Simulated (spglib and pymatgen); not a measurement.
```cif
data_Al3Tm
_chemical_formula_sum 'Tm1 Al3'
_space_group_name_H-M_alt 'Pm-3m'
_space_group_IT_number 221
_space_group_name_Hall '-P 4 2 3'
_cell_length_a 4.19202
_cell_length_b 4.19202
_cell_length_c 4.19202
_cell_angle_alpha 90.000
_cell_angle_beta 90.000
_cell_angle_gamma 90.000
loop_
_atom_site_label
_atom_site_type_symbol
_atom_site_symmetry_multiplicity
_atom_site_Wyckoff_symbol
_atom_site_fract_x
_atom_site_fract_y
_atom_site_fract_z
_atom_site_occupancy
Tm1 Tm 1 a 0.00000 0.00000 0.00000 1
Al1 Al 3 c 0.00000 0.50000 0.50000 1
```

Task: Compute the powder pattern for Cu Kα radiation (λ = 1.54184 Å).

Result: Simulated powder pattern, Cu Kα, λ = 1.54184 Å (kinematic, ideal powder, no thermal factors, no anomalous dispersion; the 30 strongest lines at most, above 1 %, up to 2θ = 90°):

```json
[
 {"2θ (°)": "21.19", "I/Imax (%)": "96", "hkl": "(100)"},
 {"2θ (°)": "30.15", "I/Imax (%)": "84", "hkl": "(110)"},
 {"2θ (°)": "37.15", "I/Imax (%)": "100", "hkl": "(111)"},
 {"2θ (°)": "43.16", "I/Imax (%)": "49", "hkl": "(200)"},
 {"2θ (°)": "48.56", "I/Imax (%)": "47", "hkl": "(210)"},
 {"2θ (°)": "53.55", "I/Imax (%)": "35", "hkl": "(211)"},
 {"2θ (°)": "62.69", "I/Imax (%)": "32", "hkl": "(220)"},
 {"2θ (°)": "66.97", "I/Imax (%)": "23", "hkl": "(221)+(300)"},
 {"2θ (°)": "71.12", "I/Imax (%)": "15", "hkl": "(310)"},
 {"2θ (°)": "75.17", "I/Imax (%)": "38", "hkl": "(311)"},
 {"2θ (°)": "79.15", "I/Imax (%)": "11", "hkl": "(222)"},
 {"2θ (°)": "83.07", "I/Imax (%)": "10", "hkl": "(320)"},
 {"2θ (°)": "86.96", "I/Imax (%)": "19", "hkl": "(321)"}
]
```

Coordinates from mp-768 of the Materials Project (computed, not measured). (spglib and pymatgen; tolerance 0.01 Å.)
